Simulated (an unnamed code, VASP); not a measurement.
# AlZnNO (ZnO/AlN(10-10) interface): VASP beside the unnamed code, part 2 of 2

Aim: how closely do two programs agree when they are given the same cell, functional and k mesh? Of the first pair: The structure shown is the start of the unnamed-code relaxation below; VASP solves that cell, so the two are compared at the walk's first step.

VASP 6.6.1 and the unnamed code.

So far. Step 3 (VASP: single point, PBE, start cell, pair 1): The run ends at a pressure of -3.48 GPa, with forces up to 1.5 eV/Å.

### 6. VASP: single point, PBE, cell relaxed in part, pair 2

Level of this step: PBE; plane waves and PAW (Zn, O, Al, N) (VASP).

The same cell, functional, mesh and smearing now go to VASP, with its own data sets.

INCAR

```
SYSTEM = AlZnNO
PREC = Accurate
ENCUT = 600
EDIFF = 1E-06
NELM = 120
ISMEAR = -1
SIGMA = 0.01
LREAL = Auto
ALGO = Normal
GGA = PE
NBANDS = 160
LORBIT = 11
LWAVE = .FALSE.
LCHARG = .FALSE.
ISIF = 2
LASPH = .TRUE.
GGA_COMPAT = .FALSE.
EFERMI = MIDGAP
KPAR = 4
```

POSCAR

```
AlZnNO
1.0
    3.2500000000      0.0000000000      0.0000000000
    0.0000000000      5.2070000000      0.0000000000
    0.0000000000      0.0000000000     27.6085392703
Zn O Al N
10 10 10 10
Direct
    0.0000000000      0.9954514190      0.9971210432
    0.5000000000      0.5126823447      0.0339932005
    0.5000000000      0.0124982395      0.1039162138
    0.0000000000      0.5137832668      0.1383111902
    0.0000000000      0.0134838328      0.2082487153
    0.5000000000      0.5134888506      0.2426469278
    0.5000000000      0.0138046384      0.3125839262
    0.0000000000      0.5125187163      0.3469791249
    0.0000000000      0.0127006516      0.4169005491
    0.5000000000      0.4954749467      0.4537725305
    0.0000000000      0.3959485213      0.9964580949
    0.5000000000      0.8965767029      0.0358397286
    0.5000000000      0.3974008778      0.1023540387
    0.0000000000      0.8973314640      0.1396446464
    0.0000000000      0.3975150084      0.2070143415
    0.5000000000      0.8975195024      0.2438808866
    0.5000000000      0.3973505287      0.3112504118
    0.0000000000      0.8974193266      0.3485401315
    0.0000000000      0.3965923553      0.4150548716
    0.5000000000      0.8959655067      0.4544342167
    0.5000000000      0.9966083358      0.5183626085
    0.0000000000      0.4896785588      0.5494633973
    0.0000000000      0.9904235619      0.6134024679
    0.5000000000      0.4894185253      0.6453772933
    0.5000000000      0.9899412140      0.7094829571
    0.0000000000      0.4899382034      0.7414087085
    0.0000000000      0.9894084935      0.8055145664
    0.5000000000      0.4904123818      0.8374895319
    0.5000000000      0.9896610499      0.9014290193
    0.0000000000      0.4965912109      0.9325301906
    0.5000000000      0.3634342379      0.5211044116
    0.0000000000      0.8664442142      0.5473887527
    0.0000000000      0.3670898526      0.6150808058
    0.5000000000      0.8671077534      0.6439310681
    0.5000000000      0.3671566567      0.7108393301
    0.0000000000      0.8671554036      0.7400515459
    0.0000000000      0.3670999056      0.8069600646
    0.5000000000      0.8670788523      0.8358112399
    0.5000000000      0.3664280941      0.9035032673
    0.0000000000      0.8634167936      0.9297884308
```

KPOINTS

```
Automatic mesh
0
Gamma
10 6 1
0 0 0
```

Potentials, in the order of the species: Zn, O, Al and N (PBE family, release 64).

On the command line:

```
$ mpirun -np 4 vasp_std
```

Log:

```text
[... set-up lines as in an earlier step ...]
 entering main loop
       N       E                     dE             d eps       ncg     rms          rms(c)
DAV:   1     0.328185842400E+04    0.32819E+04   -0.12232E+05  7680   0.217E+03
DAV:   2     0.510381719824E+03   -0.27715E+04   -0.26154E+04  7688   0.576E+02
DAV:   3    -0.195388772142E+03   -0.70577E+03   -0.66769E+03  8296   0.245E+02
DAV:   4    -0.275255317497E+03   -0.79867E+02   -0.78784E+02  8880   0.885E+01
[...]
DAV:  17    -0.237874964818E+03   -0.54926E-05   -0.35967E-05  8576   0.276E-02    0.153E-02
DAV:  18    -0.237874963494E+03    0.13238E-05   -0.34792E-06  7368   0.248E-02    0.993E-03
DAV:  19    -0.237874962946E+03    0.54752E-06   -0.90866E-06  9176   0.124E-02
   1 F= -.23787496E+03 E0= -.23787496E+03  d E =0.000000E+00
```

Hardware: 4 MPI ranks of Intel Xeon 6975P-C (Granite Rapids), shared host.

OUTCAR, selected parts (step 6):

```text
  Total      -15.7321777    -14.2972360      0.7027856      0.0000000     -0.0001844      0.0000000
  in kB      -53.9492060    -49.0284656      2.4100113      0.0000000     -0.0006323      0.0000000
  external PRESSURE =     -33.5225534 kB  Pullay stress =       0.0000000 kB

 POSITION                                       TOTAL-FORCE (eV/Angst)
 -----------------------------------------------------------------------------------
      0.00000      5.18332     27.52906         0.000000      0.016153     -0.002088
      1.62500      2.66954      0.93850         0.000000     -0.014090     -0.010022
      1.62500      0.06508      2.86897         0.000000      0.002010      0.001961
      0.00000      2.67527      3.81857         0.000000     -0.003604     -0.003130
      0.00000      0.07021      5.74944         0.000000     -0.002113     -0.000967
      1.62500      2.67374      6.69913         0.000000     -0.002113      0.000724
      1.62500      0.07188      8.62999         0.000000     -0.003958      0.002076
      0.00000      2.66868      9.57959         0.000000      0.002101     -0.001957
      0.00000      0.06613     11.51002         0.000000     -0.013930      0.010104
      1.62500      2.57994     12.52800         0.000000      0.015804      0.002064
      0.00000      2.06170     27.51075         0.000000      0.003501     -0.045318
      1.62500      4.66847      0.98948         0.000000      0.018825     -0.002000
      1.62500      2.06927      2.82585         0.000000     -0.006369      0.001642
      0.00000      4.67240      3.85538         0.000000      0.005273      0.003478
[...]
-----------------------------------------------------------------------------------
    total drift:                                0.000000     -0.012035     -0.000792

  FREE ENERGIE OF THE ION-ELECTRON SYSTEM (eV)
  ---------------------------------------------------
  free  energy   TOTEN  =      -237.8749629463 eV

  energy  without entropy=     -237.8749629463  energy(sigma->0) =     -237.87496295

[... 1 part as in an earlier step ...]

[... 2 further parts left out ...]
[key lines of the parts left out:]
E-fermi :   3.7525
```

The run ends at a pressure of -3.35 GPa, with forces up to 0.063 eV/Å.

### 7. Comparison

What differs besides the data sets and the points named for the pairs above, as far as they apply: the cutoff is 420 eV in the unnamed code and 600 eV in VASP (PREC = Accurate, projectors in real space). Total energies have different zeros and are not compared.

Compared:

| quantity | unnamed code | VASP | difference |
| --- | --- | --- | --- |
| pressure (GPa) | -3.54 | -3.35 | -0.19 |
| gap on the k mesh (eV) | 1.216 | 1.212 | +0.004 |

The largest component of a force difference here is 56 meV/Å. A gap on the mesh is an upper bound, since the band edges may lie between its points.

### 8. Summary of results

| Quantity | Value |
| --- | --- |
| r.m.s. force difference (single point, PBE, start cell, pair 1) | 4.1 % of the r.m.s. force |
| difference in gap on the k mesh (single point, PBE, cell relaxed in part, pair 2) | 0.0045 eV |
| r.m.s. force difference (single point, PBE, cell relaxed in part, pair 2) | 11 meV/Å |

In words: The r.m.s. force difference is 4.1 % of the r.m.s. force (single point, PBE, start cell, pair 1), beyond the 3 % picked in this series as the mark of a large difference. Such differences can come from data sets, numerical settings and the points named under the comparisons, not from the functional's error against experiment.

[Lines on the potential files, build, host, timing and source positions are cut from VASP's logs without a mark.]

[Logs are printed without paths, hosts, clocks, repeated set-up lines and the standing remarks that a program may print on its own settings, such as how far it seeks lower states.]

[Hosts, paths, dates, database ids (printed as entryN), source tags and the programs' standing remarks are cut or masked in the printed files.]

[VASP runs that did not converge can be left out without a line of their own.]
